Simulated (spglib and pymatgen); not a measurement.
An unreduced description of a crystal follows.

```yaml
crystal:
  lattice:
    - [9.20772, -5.31608, 6.35004]
    - [3.06924, 5.31608, 0.00000]
    - [-6.13848, 0.00000, 0.00000]
  atoms:
    - { symbol: Cl, position: [0.03162, 0.99440, 0.00087] }
    - { symbol: Cl, position: [0.03162, 0.63745, 0.35782] }
    - { symbol: Cl, position: [0.03162, 0.35134, 0.71477] }
    - { symbol: Cl, position: [0.47548, 0.08131, 0.88859] }
    - { symbol: Cl, position: [0.47548, 0.43826, 0.60249] }
    - { symbol: Cl, position: [0.47548, 0.79520, 0.24554] }
    - { symbol: Ti, position: [0.25355, 0.88299, 0.13501] }
    - { symbol: Ti, position: [0.25355, 0.54966, 0.46835] }
```

### Question
What is the symmetry of this crystal? Give space group, standard cell and sites.

### Answer
Trigonal, point group -3m, Pearson symbol hP8; the primitive cell holds 8 atoms. Sites, in one of the equivalent choices of origin:

Space group P-31m (No. 162); a = b = 6.1385 Å, c = 6.3500 Å, α = β = 90.00°, γ = 120.00°

```csv
atom,site,symmetry,x,y,z
Ti,2c,3.2,0.3333,0.6667,0.0000
Cl,6k,..m,0.3569,0.3569,0.2219
```

Structure: Materials Project mp-567354, relaxed with DFT. Analysis: spglib and pymatgen, 0.01 Å.
